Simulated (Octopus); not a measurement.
The reference state is spin-unrestricted; its multiplicity was set to 2.

System: CH₅Ge, SMILES [CH2][GeH3], at its LDA-relaxed geometry (C–Ge 1.88, C–H 1.09, Ge–H 1.51 Å). Multiplicity 2. It is a stationary point with the symmetry of its GFN2-xTB start, without a frequency check. Valence-only potentials tend to shorten bonds by a few hundredths of an ångström.

Level: LDA ground state, with LDA ΔSCF and adiabatic-LDA response where listed. Code: Octopus 16.4. Numerical set-up: grid spacing 0.19 Å, spheres of 5 Å around the atoms; Troullier-Martins for C H / valence-only HGH without core correction for Ge. Spin-orbit coupling is left out.

```
Property                                                                                                                                              Value
----------------------------------  -----------------------------------------------------------------------------------------------------------------------
valence electrons                                                                                                                                        13
occupied Kohn-Sham levels           spin up -17.01, -13.69, -10.61, -8.65, -8.56, -8.18, -5.51 eV; spin down -16.29, -13.47, -10.23, -8.34, -8.25, -8.12 eV
dipole moment                                                                                                                                        0.41 D
vertical ionisation energy by ΔSCF                                                                                                                  9.06 eV
```

Grid check at LDA level: a grid finer by a fifth moves the highest occupied level by 0.017 eV, a box wider by 1.5 Å moves the highest occupied level by 0.001 eV.
